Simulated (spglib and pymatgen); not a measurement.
Space group Fm-3m (No. 225); a = 10.543 Å, b = 10.543 Å, c = 10.543 Å, α = 90.00°, β = 90.00°, γ = 90.00°

```csv
atom,site,symmetry,x,y,z
Co,4a,m-3m,0.0000,0.0000,0.0000
Co,32f,.3m,0.3836,0.3836,0.3836
Co,48h,m.m2,0.0000,0.1669,0.1669
B,24e,4m.m,0.0000,0.0000,0.2764
Sb,8c,-43m,0.2500,0.2500,0.2500
```

### Question
Describe the stacking of atomic layers parallel to (001) and the surface mesh of an ideal cut.

### Answer
Surface mesh 7.455 Å × 7.455 Å, angle 90.0°, area 55.57 Å². The stacking repeats (up to a lateral shift) every 5.271 Å. Layers (atoms within 0.1 Å grouped), per mesh:

```csv
layer,height (Å),atoms,gap to next (Å)
1,0.00,B4 Co5,1.23
2,1.23,Co4,0.53
3,1.76,Co4,0.60
4,2.36,B,0.28
5,2.64,Sb2,0.28
6,2.91,B,0.60
7,3.51,Co4,0.53
8,4.04,Co4,1.23
```

Coordinates from mp-505544 of the Materials Project (computed, not measured). By spglib and pymatgen, symprec 0.01 Å.
